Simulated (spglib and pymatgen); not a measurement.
```cif
data_Cs12In4O12
_chemical_formula_sum 'Cs12 In4 O12'
_space_group_name_H-M_alt 'P21/c'
_space_group_IT_number 14
_space_group_name_Hall '-P 2ybc'
_cell_length_a 8.20846
_cell_length_b 7.35243
_cell_length_c 11.83467
_cell_angle_alpha 90.000
_cell_angle_beta 95.450
_cell_angle_gamma 90.000
loop_
_atom_site_label
_atom_site_type_symbol
_atom_site_symmetry_multiplicity
_atom_site_Wyckoff_symbol
_atom_site_fract_x
_atom_site_fract_y
_atom_site_fract_z
_atom_site_occupancy
Cs1 Cs 4 e 0.34878 0.16753 0.42761 1
Cs2 Cs 4 e 0.62557 0.17909 0.19355 1
Cs3 Cs 4 e 0.04826 0.37706 0.15598 1
In1 In 4 e 0.15629 0.91592 0.06693 1
O1 O 4 e 0.29153 0.05712 0.19191 1
O2 O 4 e 0.24595 0.66087 0.03972 1
O3 O 4 e 0.09865 0.44719 0.40869 1
```

Question: Compute the powder pattern for Cu Kα radiation (λ = 1.54184 Å).

Answer: Simulated powder pattern, Cu Kα, λ = 1.54184 Å (kinematic, ideal powder, no thermal factors, no anomalous dispersion; the 30 strongest lines at most, above 1 %, up to 2θ = 90°):

```csv
2θ (°),d (Å),I/Imax (%),hkl
22.89,3.885,11,(112)
25.32,3.517,17,(-2 0 2)
26.59,3.353,13,(120)
27.11,3.290,47,(-1 1 3)
27.73,3.217,50,(202)
27.95,3.192,100,(121)
28.12,3.173,61,(-2 1 2)
30.15,2.964,7.2,(-1 2 2)
32.76,2.734,54,(014)
32.88,2.724,6.9,(300)
34.49,2.600,10,(-1 2 3)
35.29,2.544,22,(-3 1 1)
37.48,2.399,5.8,(031)
41.25,2.189,6.0,(320)
41.38,2.182,11,(-3 2 1)
42.74,2.115,12,(115)
44.34,2.043,5.6,(400)
44.42,2.040,17,(-1 3 3)
46.12,1.968,6.1,(410)
49.18,1.853,10,(323)
49.26,1.850,6.9,(314)
49.56,1.839,7.4,(-2 0 6)
50.18,1.818,5.7,(-3 3 1)
50.23,1.816,8.4,(233)
50.29,1.814,7.1,(-3 1 5)
50.37,1.812,6.0,(134)+(116)
51.20,1.784,6.2,(-2 1 6)
53.58,1.710,8.2,(-4 1 4)
55.05,1.668,8.1,(-3 2 5)
60.59,1.528,8.9,(-1 2 7)+(-5 1 3)
```

Coordinates from mp-28381 of the Materials Project (computed, not measured). Analysis: spglib and pymatgen, 0.01 Å.
